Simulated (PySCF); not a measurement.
Gas-phase reaction: 3 SiH₃Cl + 4 SiCl₃ + c-Si₃H₆ ⇌ 5 H₃SiSiCl₃

Energies from PySCF (xtb for GFN2), thermal terms from the rigid-rotor harmonic-oscillator model, ideal gas at 1 bar. † marks an energy on the PBE0/def2-TZVP geometry and frequencies; other levels use their own. 6-31G* has spherical d functions here. Open shells (unrestricted): SiCl₃ (multiplicity 2); the rest are closed-shell singlets. GFN2 has no spin-polarisation term. c-Si₃H₆, H₃SiSiCl₃: computed as isolated molecules; such fragments, hydroxides, amides, oligomers or adducts are transient or little studied in the gas.

PBE/def2-SVP gives ΔH°(298 K) = -743 kJ.

### Question
What do PBE0/def2-QZVP†, HF/6-31G*, GFN2-xTB give?

### Answer
PBE0/def2-QZVP†: -738 kJ; HF/6-31G*: -633 kJ; GFN2-xTB: -760 kJ. For scale, ΔH°(298 K) is -743 kJ at this level, -817 kJ at ωB97M-V/def2-TZVP†, and runs from -839 to -612 kJ over the 19 levels computed († marks an energy on the PBE0/def2-TZVP geometry).
